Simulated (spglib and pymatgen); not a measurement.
SrPd2 in Fd-3m

Space group Fd-3m, origin choice 1 (No. 227); a = b = c = 7.8712 Å, α = β = γ = 90.00°

```csv
atom,site,symmetry,x,y,z
Sr,8b,-43m,0.5000,0.5000,0.5000
Pd,16c,.-3m,0.1250,0.1250,0.1250
```

**Question.** Expand the sites to the full conventional cell.

**Answer.** 24 atoms, in fractional coordinates:

```csv
atom,x,y,z
Sr,0.0000,0.0000,0.5000
Sr,0.0000,0.5000,0.0000
Sr,0.2500,0.2500,0.7500
Sr,0.2500,0.7500,0.2500
Sr,0.5000,0.0000,0.0000
Sr,0.5000,0.5000,0.5000
Sr,0.7500,0.2500,0.2500
Sr,0.7500,0.7500,0.7500
Pd,0.1250,0.1250,0.1250
Pd,0.1250,0.3750,0.3750
Pd,0.1250,0.6250,0.6250
Pd,0.1250,0.8750,0.8750
Pd,0.3750,0.1250,0.3750
Pd,0.3750,0.3750,0.1250
Pd,0.3750,0.6250,0.8750
Pd,0.3750,0.8750,0.6250
Pd,0.6250,0.1250,0.6250
Pd,0.6250,0.3750,0.8750
Pd,0.6250,0.6250,0.1250
Pd,0.6250,0.8750,0.3750
Pd,0.8750,0.1250,0.8750
Pd,0.8750,0.3750,0.6250
Pd,0.8750,0.6250,0.3750
Pd,0.8750,0.8750,0.1250
```

The structure is the DFT-relaxed one (GGA, GGA+U or r2SCAN) of Materials Project entry mp-1558. Worked out with spglib and pymatgen to 0.01 Å.
